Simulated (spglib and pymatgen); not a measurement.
Ti$_{2}$FeS$_{4}$ in C2/m

Space group C2/m (No. 12); a = 12.851 Å, b = 3.362 Å, c = 5.908 Å, α = γ = 90.00°, β = 116.87°

```tsv
atom	site	symmetry	x	y	z
Ti	4i	m	0.2551	0.0000	0.2449
Fe	2a	2/m	0.0000	0.0000	0.0000
S	4i	m	0.1186	0.0000	0.7935
S	4i	m	0.1236	0.5000	0.2910
```

### Question
Expand the sites to the full conventional cell.

### Answer
14 atoms, in fractional coordinates:

```
atom       x       y       z
----  ------  ------  ------
Ti    0.2449  0.5000  0.7551
Ti    0.2551  0.0000  0.2449
Ti    0.7449  0.0000  0.7551
Ti    0.7551  0.5000  0.2449
Fe    0.0000  0.0000  0.0000
Fe    0.5000  0.5000  0.0000
S     0.1186  0.0000  0.7935
S     0.3814  0.5000  0.2065
S     0.6186  0.5000  0.7935
S     0.8814  0.0000  0.2065
S     0.1236  0.5000  0.2910
S     0.3764  0.0000  0.7090
S     0.6236  0.0000  0.2910
S     0.8764  0.5000  0.7090
```

Coordinates from mp-9942 of the Materials Project (computed, not measured). Analysis: spglib and pymatgen, 0.01 Å.
